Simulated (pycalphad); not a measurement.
Source of the numbers: pycalphad with the COST 507 light-alloy database (1999); pressure 1 atm. These are 1990s assessments: newer ones move some temperatures and phases.

**Question.** How does the equilibrium phase assembly of Zn-98.1Sn (wt.%) change on cooling from 627 °C to 27 °C?

**Answer.** 
```
T (°C)       phases above         phases below
------  -----------------  -------------------
222.6              liquid    bct (Sn) + liquid
198.5   bct (Sn) + liquid  bct (Sn) + hcp (Zn)
```
Changes were sought between steps of 20 K, so a narrower field can be missed.
